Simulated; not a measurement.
# Stack of Ti2NOS MXene under V2CCl2 MXene, shifted by a third of the diagonal in a perpendicular field, part 2 of 4

Aim: how the stack of Ti2NOS MXene under V2CCl2 MXene, shifted by a third of the diagonal screens a field along its normal, and what the field does to its bands. A positive field points along +c.

Plane-wave DFT, PBE-D3(BJ), built-in PAW (the session's first sound run).

So far. Step 2 (Relaxation): The lattice constant a goes from 3.020 to 3.085 Å.

## Step 3: Atoms held, field 0, start network

A sawtooth potential applies the field, turning back in the middle of the vacuum. With the dipole correction the typed value is the field outside the slab. The induced dipole is small, so the SCF threshold is tight.

The cell differs from the one that the last finished run ended in (c 59.002 → 31.305 Å).

File input.yaml:

```yaml
crystal:
  lattice:
    - [3.0852518008, 0.0, 0.0]
    - [-1.5426259004, 2.6719064366, 0.0]
    - [0.0, 0.0, 31.3046846875]
  atoms:
    - { symbol: S, position: [0.3333333333, 0.6666666667, 0.2874969063] }
    - { symbol: Ti, position: [0.6666666667, 0.3333333333, 0.3374607948] }
    - { symbol: "N", position: [0.0, 0.0, 0.375574819] }
    - { symbol: Ti, position: [0.3333333333, 0.6666666667, 0.4148093871] }
    - { symbol: O, position: [0.6666666667, 0.3333333333, 0.4439205069] }
    - { symbol: Cl, position: [0.6666666667, 0.3333333333, 0.5422175656] }
    - { symbol: V, position: [0.0, 0.0, 0.5955719432] }
    - { symbol: C, position: [0.3333333333, 0.6666666667, 0.6272287512] }
    - { symbol: V, position: [0.6666666667, 0.3333333333, 0.6585551714] }
    - { symbol: Cl, position: [0.0, 0.0, 0.7125030937] }
kpoints:
  mp_grid: { grid: [18, 18, 1] }
  band_path:
    path: [[0, 0, 0], [0.5, 0, 0], [0.33333333, 0.33333333, 0], [0, 0, 0]]
    npoints: 16
hamiltonian:
  xc: pbe
  dispersion: d3bj
scf:
  occupations: { method: fermi_dirac, width: 0.05 }
  convergence: { dr2_threshold: 1.0e-10 }
efield:
  axis: 3
  dipole_correction: true
  ramp_position: 0.97
  ramp_width: 0.06
  amplitude: 0
output:
  dos: { projected: true, e_range: [-6, 5] }
  bader: true
  write_potential: true
  write_density: true
  volumetric_format: npy
  elf: true
```

Run with:

```sh
> dft run input.yaml --threads 4 --pin off --max-ram 12288MiB --backend cpu --events-out ev --progress --plain --runs-dir out
```

Numbers of over 12 decimals in the logs are rounded to 6 here.

Log:

```text
[...]
Crystal: 10 atoms, lattice volume = 258.060 Å³
Basis set: ecut = 420 eV, 5025 PW (Γ)
Bands: 53, of which v1, the nominal top of the filled ones, is band 43 counted from 1 (42 counted from 0)
Symmetry: 6 space group operations
[...]
k-points: 37 of 324 (time reversal used)
[...]
SCF iter   1: F=—  HF=-15103.156874 eV  |F-HF|=—  |Δ(HF+E_count)|=         —  Δρ=3.65e-2  dr2=8.23e1  ethr=1.77e-3  p=0.057 e·Å  D=3.98e-2 V/Å  ΔV_dip=-1.25 eV  dr2_dipole=3.59e1  V_vac-E_F(+/−)=5.30/6.54 eV  ⟨swp⟩=7.7  Hψ=8862  notcnv=0  defer=2
efield: sawtooth ramp at fractional position 0.9700 (set: `efield.ramp_position`, or a place that a band, a saddle search or an elastic batch's reference lends), width 0.0600; the density the first Hamiltonian is built on has a dipole p = 0.057 e·Å; the dipole correction subtracts the counter field D = 3.98e-2 V/Å, which shifts the + side's vacuum level by -1.25 eV against the − side's; the planar-averaged density in the ramp window peaks in size at 2.2e-5 e/Å³
[...]
SCF iter   2: F=—  HF=-15102.833181 eV  |F-HF|=—  |Δ(HF+E_count)|=   3.24e-1  Δρ=3.48e-2  dr2=3.36e1  ethr=1.77e-3  p=0.065 e·Å  D=4.54e-2 V/Å  ΔV_dip=-1.42 eV  dr2_dipole=5.12e0  V_vac-E_F(+/−)=4.71/6.13 eV  ⟨swp⟩=3.0  Hψ=3405  notcnv=0  defer=36
[...]
SCF iter  13: F=-15102.253800 eV  HF=-15102.253800 eV  |F-HF|=7.28e-12  |Δ(HF+E_count)|=  2.36e-11  Δρ=6.36e-8  dr2=3.08e-11  ethr=1.00e-12  p=0.054 e·Å  D=3.80e-2 V/Å  ΔV_dip=-1.19 eV  dr2_dipole=1.14e-11  V_vac-E_F(+/−)=4.47/5.66 eV  ⟨swp⟩=7.1  Hψ=5203  notcnv=0
SCF 1 converged in 13 iterations: F = -15102.253800 eV  dr2 = 3.08e-11
[...]
NSCF: frozen V_eff on 49 k-points
efield: sawtooth ramp at fractional position 0.9700 (kept from the solve that this one continues, or follows in the run), width 0.0600; the density the first Hamiltonian is built on has a dipole p = 0.054 e·Å; the dipole correction subtracts the counter field D = 3.80e-2 V/Å, which shifts the + side's vacuum level by -1.19 eV against the − side's; the planar-averaged density in the ramp window peaks in size at 2.5e-6 e/Å³
[...]
SCF converged after 13 iterations
Free energy (F): -15102.253800 eV
[...]
Internal energy: -15102.216536 eV  (E = F + TS)
E sigma→0 (E₀):  -15102.235168 eV
Entropy (-TS):   -0.037264 eV (-3.726 meV/atom)
Fermi energy:    3.510979 eV
Dipole field:    D = 0.037968 V/Å  (p = 0.054147 e·Å, saw-weighted, corrected)
Work function:   Φ+ = 4.4727 eV   Φ− = 5.6612 eV
Levels:          The Fermi level and band energies are counted from a zero that moves with the ramp; work functions are not
[...]
--- Band table (eV; the first three rows and the last of 37) ---
  k-point 0: bands = [... 39 lower, 2.1528, 3.2138, 3.3676, 3.3676, 3.5767, 3.5767, 4.0644, 4.2477, ... 6 higher]
  k-point 1: bands = [... 39 lower, 2.2662, 2.9870, 3.1189, 3.2361, 3.6917, 3.8388, 4.1721, 4.2011, ... 6 higher]
  k-point 2: bands = [... 39 lower, 2.4859, 2.4876, 2.8459, 3.2900, 3.5888, 4.0643, 4.1138, 4.2646, ... 6 higher]
  k-point 36: bands = [... 39 lower, 0.8025, 2.9144, 3.2114, 3.2334, 4.2303, 4.3280, 4.5791, 4.5956, ... 6 higher]
--- Bader charges: 10 sites ---
  site symbol  charge [e]  shift [e]
     0      S     -0.8070     0.0005
     1     Ti      1.6756     0.0006
     2      N     -1.7201     0.0003
     3     Ti      1.9913     0.0012
     4      O     -1.1722     0.0014
     5     Cl     -0.5615     0.0007
     6      V      1.4324     0.0011
     7      C     -1.6830     0.0009
     8      V      1.4285     0.0011
     9     Cl     -0.5839     0.0006
  estimated error of the sums over rays = 6.8e-4 e
```

Wall time 33 s (4 threads of AMD EPYC 9R14 (Zen 4), shared host); peak memory 1.1 GiB.

The column dr2 measures how far the density is from self-consistency, as an energy; F and HF (Harris–Foulkes) agree once it is small.

This step gave:

```yaml
energy_at_zero_smearing: -15102.2352 eV
work_function_upper_face: 4.473 eV
work_function_lower_face: 5.661 eV
dipole_along_the_normal: 0.05415 e·Å
step_between_the_vacuum_levels: -1.189 eV
```

Running mean over a fixed 2.8 Å (it still follows the layers) of the planar mean; the ramp of the sawtooth is left out. Electron's electrostatic potential energy less the Fermi level against z:

```
z (Å)  electron's electrostatic potential energy less the Fermi level (eV)
  3.5                                                                 5.66
  4.0                                                                 5.66
  4.5                                                                 5.66
  5.0                                                                 5.66
  5.5                                                                 5.65
  6.0                                                                 5.63
  6.5                                                                 5.49
  7.0                                                                 4.80
  7.5                                                                 2.76
  8.0                                                                0.242
  8.5                                                                -1.92
  9.0                                                                -4.51
  9.5                                                                -7.34
 10.0                                                                -8.67
 10.5                                                                -8.91
 11.0                                                                -9.06
 11.5                                                                -9.75
 12.0                                                                -9.99
 12.5                                                                -10.1
 13.0                                                                -9.41
 13.5                                                                -7.25
 14.0                                                                -4.82
 14.5                                                                -1.89
 15.0                                                                0.509
 15.5                                                                0.818
 16.0                                                               -0.897
 16.5                                                                -2.71
 17.0                                                                -5.01
 17.5                                                                -7.55
 18.0                                                                -9.14
 18.5                                                                -9.57
 19.0                                                                -10.2
 19.5                                                                -11.1
 20.0                                                                -10.8
 20.5                                                                -9.77
 21.0                                                                -9.39
 21.5                                                                -8.56
 22.0                                                                -6.42
 22.5                                                                -3.90
 23.0                                                                -2.06
 23.5                                                                0.113
 24.0                                                                 2.70
 24.5                                                                 4.12
 25.0                                                                 4.41
 25.5                                                                 4.46
 26.0                                                                 4.47
 26.5                                                                 4.47
 27.0                                                                 4.47
 27.5                                                                 4.47
 28.0                                                                 4.47
```

The density of states has structure finer than the step of the table below, so its rows give means over 0.2 eV, whole bins alone (the curve runs from -6 to 1.53 eV). Peaks (eV: height): -4.51: 15.1, -3.96: 15.3, -3.71: 24.7, 0.67: 15.8, 0.92: 19.6, 1.09: 13.9, 1.39: 23.2.

Density of states against energy, zero at the Fermi level; means over each step:

```
energy (eV)  density of states (states/eV a cell)
       -5.8                                  6.02
       -5.6                                  9.70
       -5.4                                  6.50
       -5.2                                  7.53
       -5.0                                  7.97
       -4.8                                  9.28
       -4.6                                  11.4
       -4.4                                  8.98
       -4.2                                  8.39
       -4.0                                  10.6
       -3.8                                  10.9
       -3.6                                  11.3
       -3.4                                  7.21
       -3.2                                  4.41
       -3.0                                  2.07
       -2.8                                  1.88
       -2.6                                  3.98
       -2.4                                  4.35
       -2.2                                  3.29
       -2.0                                  2.38
       -1.8                                  2.67
       -1.6                                  3.34
       -1.4                                  3.91
       -1.2                                  2.48
       -1.0                                  2.28
       -0.8                                  2.72
       -0.6                                  3.00
       -0.4                                  2.89
       -0.2                                  4.26
        0.0                                  4.47
        0.2                                  4.67
        0.4                                  4.02
        0.6                                  9.96
        0.8                                  10.4
        1.0                                  11.9
        1.2                                  8.28
        1.4                                  16.7
```

Projected DOS per atom over height of the atomic layer and energy from the Fermi level. Layers: S Ti N Ti O Cl V C V Cl from below.

Ten even steps from '0' (0.01 states/eV) to '9' (4.34 states/eV), each cell a mean:
```
0409005050
0205007070
0103008080
0001002030
0102002020
0101001010
0000001010
1000001010
2100001010
2000001010
2000001010
4000000000
2000000000
1000010001
1110321112
1120432422
1120421212
2110232423
1121321212
1132310002
0021330003
0021220102
```
Columns: height of the atomic layer (Å) from 9 to 22.3 (not evenly spaced); rows upwards: energy from the Fermi level (eV) from -5.96 to 1.51.

The electronic bands at the labelled points (eV, zero at the Fermi level):

```
  point  band 39  band 40  band 41  band 42  band 43  band 44  band 45  band 46
      Γ    -1.36    -1.36    -0.30    -0.14    -0.14     0.07     0.07     0.55
halfway    -2.03    -2.01    -1.09    -0.41    -0.37    -0.03     0.54     0.80
      M    -2.71    -2.43    -1.33    -0.72     0.44     0.72     0.94     1.04
halfway    -2.91    -2.35    -1.68     0.05     0.12     0.43     0.92     1.13
      K    -3.46    -2.71    -0.60    -0.30    -0.28     0.72     0.82     1.07
halfway    -2.37    -1.67    -1.48    -0.95     0.19     0.41     0.58     0.65
      Γ    -1.36    -1.36    -0.30    -0.14    -0.14     0.07     0.07     0.55
```

ELF in the ca plane at fractional y = 0.333, with atoms of Ti and O and Cl and V within 0.2 Å of it. It is the smooth field of the valence electrons, not physical close to the nuclei.

Ten even steps from '0' (0.00) to '9' (0.88), each cell a mean:
```
00000012456423431332126887302799996212432342
00000000122136564111268789503998788412214787
00000000011145145111278479603996378522216888
00000000123136563111258899503899898412323787
00000013566522331342125786301699996212442232
00000146888852114762111222000245542112466311
00000257898874236763221000000001110122477532
00000136788852114652111232100256652112465311
```
Columns run along c (16.0 Å, from fractional 0.17 to 0.68 of the cell), rows up along a (3.1 Å). Atoms in or near the plane, at fractional coordinates: Ti at (0.34, 0.67), O at (0.44, 0.67), Cl at (0.54, 0.67), V at (0.66, 0.67).

Valence density in the ca plane at fractional y = 0.333, with atoms of Ti and O and Cl and V within 0.2 Å of it. It is the smooth field of the valence electrons, not physical close to the nuclei.

Ten steps, logarithmic in the rise over the least value, from '0' (0.00 × 1e0 e/Å³) to '9' (9.34 × 1e0 e/Å³), each cell a mean:
```
00000000000000123334664322234553100235554222
00000000000000112247997321236886311356665322
00000000000000011248998421247997311355365322
00000000000000112237986322236775211356665322
00000000000000123334553322234443100235543223
00000000000001234433223333333221000012322234
00000000000001234432223444443210000011222344
00000000000001234433223333333321000123332233
```
Columns run along c (16.0 Å, from fractional 0.10 to 0.61 of the cell), rows up along a (3.1 Å). Atoms in or near the plane, at fractional coordinates: Ti at (0.34, 0.67), O at (0.44, 0.67), Cl at (0.54, 0.67).

Electrostatic potential energy in the ca plane at fractional y = 0.333, with atoms of Ti and O and Cl and V within 0.2 Å of it. With pseudopotentials it is smooth inside the atoms' cores, unlike the true potential.

Ten even steps from '0' (-37 eV) to '9' (8 eV), each cell a mean:
```
64346888887689999974468888886334788999999999
31014788882027999830016888872222589999999999
20003789971006999710005899862332489999999999
41014788883128999830017888873222589999999999
75457888777789999975578888886445788999999999
88888887667899999999888766788888887889999999
88888887556899999999998655778888886789999999
87778887667899999998888766788778887889999999
```
Columns run along c (16.0 Å, from fractional 0.31 to 0.82 of the cell; values clipped at the 3rd and 97th percentile), rows up along a (3.1 Å). Atoms in or near the plane, at fractional coordinates: Ti at (0.34, 0.67), O at (0.44, 0.67), Cl at (0.54, 0.67), V at (0.66, 0.67).

The work function of the upper face is 4.47 eV.

## Step 4: Atoms held, field 0.03 V/Å

input.yaml, as its differences from that of step 3:

```diff
@@ -32,6 +32,4 @@
   ramp_width: 0.06
-  amplitude: 0
+  amplitude: 0.03
 output:
-  dos: { projected: true, e_range: [-6, 5] }
-  bader: true
   write_potential: true
@@ -39,2 +37 @@
   volumetric_format: npy
-  elf: true
```

Log:

```text
[...]
Crystal: 10 atoms, lattice volume = 258.060 Å³
Basis set: ecut = 420 eV, 5025 PW (Γ)
Bands: 53, of which v1, the nominal top of the filled ones, is band 43 counted from 1 (42 counted from 0)
Symmetry: 6 space group operations
[...]
k-points: 37 of 324 (time reversal used)
[...]
k-point 0: bands = [... 39 lower, 2.1513, 3.2125, 3.3645, 3.3645, 3.5748, 3.5748, 4.0617, 4.2468, ... 6 higher]
  k-point 1: bands = [... 39 lower, 2.2649, 2.9839, 3.1161, 3.2348, 3.6896, 3.8367, 4.1702, 4.1996, ... 6 higher]
  k-point 2: bands = [... 39 lower, 2.4838, 2.4848, 2.8429, 3.2888, 3.5866, 4.0635, 4.1117, 4.2635, ... 6 higher]
  k-point 36: bands = [... 39 lower, 0.7970, 2.9134, 3.2104, 3.2320, 4.2286, 4.3261, 4.5778, 4.5942, ... 6 higher]
[key lines of the parts left out:]
SCF converged after 16 iterations
Free energy (F): -15102.255733 eV
Fermi energy:    3.509293 eV
Dipole field:    D = 0.052431 V/Å  (p = 0.074774 e·Å, saw-weighted, corrected)
```

Wall time 20 s (4 threads); peak memory 1.1 GiB.

The dipole is 0.0748 e·Å, 0.0206 e·Å from its value without field.

## Step 5: Single point, field -0.03 V/Å

input.yaml, as its differences from that of step 4:

```diff
@@ -32,3 +32,3 @@
   ramp_width: 0.06
-  amplitude: 0.03
+  amplitude: -0.03
 output:
```

Log:

```text
[...]
Crystal: 10 atoms, lattice volume = 258.060 Å³
Basis set: ecut = 420 eV, 5025 PW (Γ)
Bands: 53, of which v1, the nominal top of the filled ones, is band 43 counted from 1 (42 counted from 0)
Symmetry: 6 space group operations
[...]
k-points: 37 of 324 (time reversal used)
[...]
k-point 0: bands = [... 39 lower, 2.1542, 3.2151, 3.3706, 3.3706, 3.5784, 3.5784, 4.0670, 4.2487, ... 6 higher]
  k-point 1: bands = [... 39 lower, 2.2675, 2.9900, 3.1216, 3.2374, 3.6938, 3.8408, 4.1739, 4.2027, ... 6 higher]
  k-point 2: bands = [... 39 lower, 2.4871, 2.4913, 2.8488, 3.2911, 3.5909, 4.0652, 4.1157, 4.2655, ... 6 higher]
  k-point 36: bands = [... 39 lower, 0.8080, 2.9153, 3.2123, 3.2349, 4.2320, 4.3299, 4.5803, 4.5970, ... 6 higher]
[key lines of the parts left out:]
SCF converged after 16 iterations
Free energy (F): -15102.252485 eV
Fermi energy:    3.512621 eV
Dipole field:    D = 0.023501 V/Å  (p = 0.033516 e·Å, saw-weighted, corrected)
```

Wall time 21 s (4 threads); peak memory 1.1 GiB; 80 s of CPU time.

The dipole is 0.0335 e·Å, -0.0206 e·Å from its value without field.

## Step 6: Single point, field 0.15 V/Å

input.yaml, as its differences from that of step 5:

```diff
@@ -30,5 +30,5 @@
   dipole_correction: true
-  ramp_position: 0.97
-  ramp_width: 0.06
-  amplitude: -0.03
+  ramp_position: 0.9591
+  ramp_width: 0.0808
+  amplitude: 0.15
 output:
```

Log:

```text
[...]
Crystal: 10 atoms, lattice volume = 258.060 Å³
Basis set: ecut = 420 eV, 5025 PW (Γ)
Bands: 53, of which v1, the nominal top of the filled ones, is band 43 counted from 1 (42 counted from 0)
Symmetry: 6 space group operations
[...]
k-points: 37 of 324 (time reversal used)
[...]
k-point 0: bands = [... 39 lower, 2.1455, 3.2074, 3.3524, 3.3524, 3.5677, 3.5677, 4.0510, 4.2431, ... 6 higher]
  k-point 1: bands = [... 39 lower, 2.2599, 2.9718, 3.1050, 3.2299, 3.6813, 3.8285, 4.1626, 4.1938, ... 6 higher]
  k-point 2: bands = [... 39 lower, 2.4689, 2.4802, 2.8313, 3.2844, 3.5780, 4.0602, 4.1039, 4.2597, ... 6 higher]
  k-point 36: bands = [... 39 lower, 0.7753, 2.9098, 3.2067, 3.2264, 4.2218, 4.3188, 4.5728, 4.5887, ... 6 higher]
[key lines of the parts left out:]
SCF converged after 15 iterations
Free energy (F): -15102.269657 eV
Fermi energy:    3.502758 eV
Dipole field:    D = 0.110292 V/Å  (p = 0.157291 e·Å, saw-weighted, corrected)
```

It took 20 s on 4 threads; peak memory 1.1 GiB; 79 s of CPU time.

The dipole is 0.157 e·Å, 0.103 e·Å from its value without field.

[end of part 2 of 4]

[Logs are printed without paths, hosts, clocks, repeated set-up lines and the standing remarks that a program may print on its own settings, such as how far it seeks lower states.]

[Hosts, paths, dates, database ids (printed as entryN), source tags and the programs' standing remarks are cut or masked in the printed files.]

[Maps of the electrostatic potential energy from the program leave out the sawtooth potential of an applied field or a dipole correction, so their vacuum need not be flat; planar profiles and work functions include it.]

[The density of states shown here was stored with 400 of the rows of the run's finer table, so its peaks can read low, often by over a quarter, or be missed, and its means over a window can be off by a tenth or more.]
